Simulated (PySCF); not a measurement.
Cl₂OW, neutral, multiplicity 3. Atoms are numbered in the order given.

```xyz
4

W      0.0000     0.0000     0.2094
O      0.0000     0.0000     1.9079
Cl     0.0000    -2.0107    -0.9047
Cl     0.0000     2.0107    -0.9047
```
Charge 0, spin multiplicity 3.

Geometry optimised at PBE-D3(BJ)/def2-SVP. The multiplicity is an assumed one; other spin states were not compared. The def2 effective core potentials stand for the cores of W; spin–orbit coupling is left out.

Computed with PBE-D3(BJ)/def2-SVP (PySCF).

Frequencies are harmonic and unscaled.

| mode | ν (cm⁻¹) | IR (km/mol) | moving atoms (share of kinetic energy) |
|---|---|---|---|
| 1 | 97 | 0.6 | Cl 82 %, W 16 % |
| 2 | 105 | 7.5 | O 48 %, W 27 %, Cl 25 % |
| 3 | 173 | 2.8 | O 79 %, Cl 16 % |
| 4 | 382 | 13.7 | Cl 92 % |
| 5 | 397 | 76.4 | Cl 73 %, W 26 % |
| 6 | 1009 | 110.3 | O 92 %, W 8 % |
